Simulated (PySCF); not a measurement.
Gas-phase reaction: 6 SiHF₃ ⇌ 2 SiH₂F + 4 SiF₄ + H₂

Energies from PySCF (xtb for GFN2), thermal terms from the rigid-rotor harmonic-oscillator model, ideal gas at 1 bar. † marks an energy on the PBE0/def2-TZVP geometry and frequencies; other levels use their own. MP2 and CCSD(T) freeze the core. Open shells (unrestricted): SiH₂F (multiplicity 2); the rest are closed-shell singlets. GFN2 has no spin-polarisation term. SiH₂F: computed as isolated molecules; such fragments, hydroxides, amides, oligomers or adducts are transient or little studied in the gas. MP2 isn't extrapolated to the basis-set limit. CCSD(T) isn't extrapolated to the basis-set limit.

```json
[
 {"level": "BLYP/def2-TZVP†", "ΔH°(298 K), kJ": "…"},
 {"level": "CCSD(T)/def2-SVP†", "ΔH°(298 K), kJ": "389"},
 {"level": "CCSD(T)/def2-TZVPP†", "ΔH°(298 K), kJ": "390"},
 {"level": "GFN2-xTB", "ΔH°(298 K), kJ": "…"},
 {"level": "M06-2X/def2-TZVP†", "ΔH°(298 K), kJ": "376"},
 {"level": "MP2/def2-TZVPP†", "ΔH°(298 K), kJ": "396"},
 {"level": "PBE/def2-SVP", "ΔH°(298 K), kJ": "378"},
 {"level": "PBE0/def2-TZVP", "ΔH°(298 K), kJ": "…"},
 {"level": "r2SCAN/def2-TZVP†", "ΔH°(298 K), kJ": "360"},
 {"level": "ωB97X-V/def2-TZVP†", "ΔH°(298 K), kJ": "…"}
]
```

**Question.** Fill in the missing entries.

**Answer.** 
- BLYP/def2-TZVP†, ΔH°(298 K), kJ: 377
- GFN2-xTB, ΔH°(298 K), kJ: 622
- PBE0/def2-TZVP, ΔH°(298 K), kJ: 373
- ωB97X-V/def2-TZVP†, ΔH°(298 K), kJ: 407
